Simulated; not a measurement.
Output of an unnamed-code run (abridged):

```
WARN dft: RAYON_NUM_THREADS=1 ignored (pool sized by the plan → 1); use --threads N
Pseudopotentials: kind: paw
Pseudopotential: Al, paw, valence charge 11
Pseudopotential: Pd, paw, valence charge 18
Crystal: 6 atoms, lattice volume = 98.822 Å³
Basis set: ecut = 900 eV, 5985 PW (Γ), exchange–correlation on 108×108×108 points (8 copies of the dense FFT grid, shifted against one another)
Bands: 48, of which v1, the nominal top of the filled ones, is band 40 counted from 1 (39 counted from 0)
Symmetry: 1 space group operations
Space group: P1 (ITA 1), of the structure as read, at distance tolerance 4.6e-5 Å
k-points: 63 of 125 (time reversal used)
PAW frozen core: Al, regenerated for the run's functional, and the local potential with it
PAW frozen core: Pd, regenerated for the run's functional, and the local potential with it
Initial density: superposition of atomic densities (chi_scale 0.1, normalization cell, long waves kept (reshape's long-wave potential 0.00 eV rms))
Initial wavefunctions: pseudopotential atomic-orbital guess
Eigensolver: davidson
Functional: x = pbesol(κ = 0.804, μ = 0.12345679012345678), c = pbesol(β = 0.046)
SCF iter   1: F=—  HF=-23516.901753 eV  |F-HF|=—  |Δ(HF+E_count)|=         —  Δρ=3.85e-1  dr2=2.93e2  ethr=3.10e-3  ⟨swp⟩=7.4  Hψ=12894  notcnv=0
all-band conjugate gradients solve this SCF's bands
preconditioner: auto → Kerker (q_TF=auto, 2.634 Å⁻¹)
SCF iter   2: F=—  HF=-23494.350030 eV  |F-HF|=—  |Δ(HF+E_count)|=    2.26e1  S|Δr|=    0.00e0  Δρ=1.51e-1  dr2=4.64e1  ethr=3.10e-3  ⟨swp⟩=3.4  Hψ=7025  notcnv=0  defer=39
SCF iter   3: F=—  HF=-23489.512646 eV  |F-HF|=—  |Δ(HF+E_count)|=    4.84e0  S|Δr|=    0.00e0  Δρ=3.29e-2  dr2=2.23e0  ethr=3.10e-3  ⟨swp⟩=3.2  Hψ=5488  notcnv=0  defer=102
SCF iter   4: F=—  HF=-23489.119259 eV  |F-HF|=—  |Δ(HF+E_count)|=   3.93e-1  S|Δr|=    0.00e0  Δρ=6.67e-3  dr2=1.43e-2  ethr=2.78e-3  ⟨swp⟩=2.1  Hψ=3998  notcnv=0  defer=101
SCF iter   5: F=—  HF=-23489.128982 eV  |F-HF|=—  |Δ(HF+E_count)|=   9.72e-3  S|Δr|=    0.00e0  Δρ=2.50e-3  dr2=1.51e-2  ethr=1.78e-5  ⟨swp⟩=2.7  Hψ=6279  notcnv=0  defer=101
SCF iter   6: F=—  HF=-23489.126013 eV  |F-HF|=—  |Δ(HF+E_count)|=   2.97e-3  S|Δr|=    0.00e0  Δρ=7.27e-4  dr2=1.44e-3  ethr=1.78e-5  ⟨swp⟩=1.8  Hψ=3196  notcnv=0  defer=101
SCF iter   7: F=—  HF=-23489.125703 eV  |F-HF|=—  |Δ(HF+E_count)|=   3.09e-4  S|Δr|=    0.00e0  Δρ=1.94e-4  dr2=2.83e-5  ethr=1.80e-6  ⟨swp⟩=2.0  Hψ=3880  notcnv=0  defer=101
SCF iter   8: F=—  HF=-23489.125579 eV  |F-HF|=—  |Δ(HF+E_count)|=   1.25e-4  S|Δr|=    0.00e0  Δρ=2.73e-5  dr2=7.66e-7  ethr=3.53e-8  ⟨swp⟩=3.0  Hψ=5508  notcnv=0  defer=101
SCF iter   9: F=—  HF=-23489.125579 eV  |F-HF|=—  |Δ(HF+E_count)|=   4.45e-8  S|Δr|=    0.00e0  Δρ=9.23e-6  dr2=2.30e-7  ethr=1.25e-10  ⟨swp⟩=13.8  Hψ=16465  notcnv=0
SCF iter  10: F=-23489.125579 eV  HF=-23489.125579 eV  |F-HF|=1.13e-8  |Δ(HF+E_count)|=   4.84e-8  S|Δr|=    0.00e0  Δρ=2.28e-6  dr2=1.27e-8  ethr=1.25e-10  ⟨swp⟩=5.0  Hψ=10043  notcnv=0
SCF 1 converged in 10 iterations: F = -23489.125579 eV  dr2 = 1.27e-8
SCF converged after 10 iterations
Stability not checked (fill_not_monotonic)
Free energy (F): -23489.125579 eV
Harris-Foulkes:  -23489.125579 eV  (|F-HF|=1.13e-8)
Internal energy: -23489.130857 eV  (E = F + TS)
E sigma→0 (E₀):  -23489.127338 eV
Entropy (-TS):   0.005278 eV (0.880 meV/atom)
Fermi energy:    12.423467 eV
Step filling:    the computed levels leave a gap of 0.0021 eV = 0.0 smearing widths
--- Per-component energies (eV) ---
  E_band       = -2450.286320
  E_kinetic    = 2534.462373
  E_local      = -15894.699807  (includes V_loc(G=0)·N_el)
  E_nonlocal   = 3676.406509
  E_hartree    = 4660.375063
  E_xc         = -751.335001
  E_vxc        = -936.533887  (∫ρ·V_xc dr)
  E_paw        = -8695.874320  (= ΣΔE_a)
  E_vpaw       = -1150.677284  (= ΣTr[D̂ρ^β])
  E_aug_tail   = -0.000708  (compensation charges beyond the density's cutoff)
  E_ewald      = -9019.320474
  E_core_change = 0.855508  (= ΣΔE_core)
  E_smearing   = 0.005278  (= −TS)
  E_closure    = -0.000000  (closes the sum)
  Σ components = -23489.125579   (vs F -23489.125579, Δ=0.00e0)
--- Forces (eV/Å), atoms counted from 1 ---
  atom   1  Al     0.11741067    -0.13930578    -0.32588667
  atom   2  Al    -0.53944272     0.39998291     0.51456807
  atom   3  Al     0.11127151    -0.56414303     0.19376666
  atom   4  Al     0.31651581     0.26630138    -0.35086246
  atom   5  Pd    -0.01235923     0.02609913    -0.02799663
  atom   6  Pd     0.00660349     0.01106589    -0.00359196
  max |Σ_I F_I| component: 2.99e-6 eV/Å
--- Stress (GPa, compression-positive) ---
       -7.814514       0.104014      -0.190721
        0.104014      -7.767048       0.319162
       -0.190721       0.319162      -7.770682
  P = ⅓ Tr σ = -7.7841 GPa (-77.841 kbar)
  The stress holds the Pulay correction. Without it, at fixed plane waves, as pw.x and ABINIT print it: P = -7.7995 GPa
--- Band table (eV; the first three rows and the last of 63) ---
  k-point 0: bands = ["-90.8630", "-90.8563", "-90.8544", "-90.8530", "-72.0424", "-72.0268", "-52.5649", "-52.5507", "-52.5500", "-52.5468", "-52.5445", "-52.5441", "-52.5253", "-52.5239", "-52.5222", "-52.5055", "-52.5043", "-52.5036", "-37.7998", [...]
  k-point 1: bands = ["-90.8625", "-90.8563", "-90.8545", "-90.8533", "-72.0423", "-72.0268", "-52.5618", "-52.5495", "-52.5488", "-52.5461", "-52.5432", "-52.5425", "-52.5268", "-52.5246", "-52.5234", "-52.5088", "-52.5058", "-52.5047", "-37.8000", [...]
  k-point 2: bands = ["-90.8617", "-90.8564", "-90.8550", "-90.8536", "-72.0421", "-72.0270", "-52.5575", "-52.5482", "-52.5468", "-52.5415", "-52.5388", "-52.5373", "-52.5315", "-52.5286", "-52.5240", "-52.5192", "-52.5068", "-52.5057", "-37.8005", [...]
  k-point 62: bands = ["-90.8611", "-90.8570", "-90.8548", "-90.8537", "-72.0420", "-72.0271", "-52.5537", "-52.5463", "-52.5441", "-52.5415", "-52.5397", "-52.5374", "-52.5314", "-52.5295", "-52.5248", "-52.5222", "-52.5088", "-52.5064", [...]
```

The structure:

```
CELL_PARAMETERS angstrom
      0.00000     3.66951     3.66951
      3.66951     0.00000     3.66951
      3.66951     3.66951     0.00000
ATOMIC_POSITIONS crystal
  Al 0.12479 0.11558 0.13352
  Al 0.61526 0.12930 0.12068
  Al 0.12548 0.62297 0.12110
  Al 0.13225 0.13908 0.61906
  Pd 0.75582 0.73760 0.75312
  Pd 0.49640 0.50547 0.50252
```

Problem. Reconstruct the input of this run.

Solution. Other spellings and defaults could give the same log, and not every line can be read from it. The input that was run (DFT, PBEsol, plane waves, harder PAW files (source: dft) made with PBE):

Input for the unnamed code:
```yaml
crystal:
  lattice:
    - [0.00000000, 3.66950700, 3.66950700]
    - [3.66950700, 0.00000000, 3.66950700]
    - [3.66950700, 3.66950700, 0.00000000]
  atoms:
    - { symbol: Al, position_ang: [0.91407052, 0.94784834, 0.88204307] }
    - { symbol: Al, position_ang: [0.91729969, 2.70052597, 2.73214611] }
    - { symbol: Al, position_ang: [2.73037007, 0.90480869, 2.74644618] }
    - { symbol: Al, position_ang: [2.78198169, 2.75693363, 0.99563266] }
    - { symbol: Pd, position_ang: [5.47020381, 5.53709525, 5.48011881] }
    - { symbol: Pd, position_ang: [3.69885572, 3.66556962, 3.67638733] }
basis:
  ecutwfc: 900.0
kpoints:
  mp_grid: { grid: [5, 5, 5] }
hamiltonian:
  xc: pbesol
  pseudopotentials: { kind: paw, source: dft }
scf:
  occupations: { method: cold, width: 0.272 }
output:
  forces: true
  eigenvalues: true
  stress: true
```

The starting cell was generated: these elements placed on a structure prototype, without a prior relaxation; it need not be a known phase or ordering of this composition. Its atoms were displaced at random. Spin polarisation is off. With a pressure of about -8 GPa the cell is away from its equilibrium volume at this level. The unnamed code's pressure includes its estimate of the finite-basis (Pulay) stress.

The unnamed code is a first-principles code.
